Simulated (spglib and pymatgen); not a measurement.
```yaml
crystal:
  lattice:
    - [7.98288, 0.00000, 0.00000]
    - [0.00000, 7.50243, 0.00000]
    - [0.00000, 0.00000, 6.33898]
  atoms:
    - { symbol: Nb, position: [0.20501, 0.00000, 0.50000] }
    - { symbol: Nb, position: [0.79499, 0.00000, 0.50000] }
    - { symbol: Nb, position: [0.29499, 0.00000, 0.00000] }
    - { symbol: Nb, position: [0.70501, 0.00000, 0.00000] }
    - { symbol: Ni, position: [0.00000, 0.88353, 0.85797] }
    - { symbol: Ni, position: [0.00000, 0.11647, 0.14203] }
    - { symbol: Ni, position: [0.50000, 0.11647, 0.35797] }
    - { symbol: Ni, position: [0.50000, 0.88353, 0.64203] }
    - { symbol: Te, position: [0.00000, 0.21531, 0.75061] }
    - { symbol: Te, position: [0.00000, 0.78469, 0.24939] }
    - { symbol: Te, position: [0.50000, 0.78469, 0.25061] }
    - { symbol: Te, position: [0.50000, 0.21531, 0.74939] }
    - { symbol: Te, position: [0.25000, 0.69099, 0.75000] }
    - { symbol: Te, position: [0.75000, 0.30901, 0.25000] }
    - { symbol: Te, position: [0.25000, 0.30901, 0.25000] }
    - { symbol: Te, position: [0.75000, 0.69099, 0.75000] }
```

Compute the reciprocal basis b1, b2, b3 (a_i·b_j = 2π δ_ij).

rows in 1/Å:
```
0.7871  0.0000  0.0000
0.0000  0.8375  0.0000
0.0000  0.0000  0.9912
```

Zone volume 0.6534 Å⁻³.

How many irreducible k-points remain of a Γ-centred 6×6×8 mesh, with time reversal?

80 of 288.

Coordinates from mp-20506 of the Materials Project (computed, not measured). By spglib and pymatgen, symprec 0.01 Å.
